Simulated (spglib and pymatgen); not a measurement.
Space group P4/mmm (No. 123); a = 4.7686 Å, b = 4.7686 Å, c = 9.5278 Å, α = 90.00°, β = 90.00°, γ = 90.00°

```csv
atom,site,symmetry,x,y,z
La,1b,4/mmm,0.0000,0.0000,0.5000
Ce,1a,4/mmm,0.0000,0.0000,0.0000
Sn,1c,4/mmm,0.5000,0.5000,0.0000
Sn,1d,4/mmm,0.5000,0.5000,0.5000
Sn,4i,2mm.,0.0000,0.5000,0.2467
```

The cell is strained by +2 % along [010]; perpendicular directions and fractional coordinates are kept.

**Question.** Give the symmetry of the changed crystal and its independent sites.

**Answer.** Orthorhombic, point group mmm (order 8, from 16), Pearson symbol oP8. Sites in one of the equivalent settings:

Space group Pmmm (No. 47); a = 4.769 Å, b = 4.864 Å, c = 9.528 Å, α = 90.00°, β = 90.00°, γ = 90.00°

```tsv
atom	site	symmetry	x	y	z
La	1c	mmm	0.0000	0.0000	0.5000
Ce	1a	mmm	0.0000	0.0000	0.0000
Sn	1f	mmm	0.5000	0.5000	0.0000
Sn	1h	mmm	0.5000	0.5000	0.5000
Sn	2s	mm2	0.5000	0.0000	0.2467
Sn	2r	mm2	0.0000	0.5000	0.2467
```

Structure: Materials Project mp-1223176, relaxed with DFT. Analysis: spglib and pymatgen, 0.01 Å.
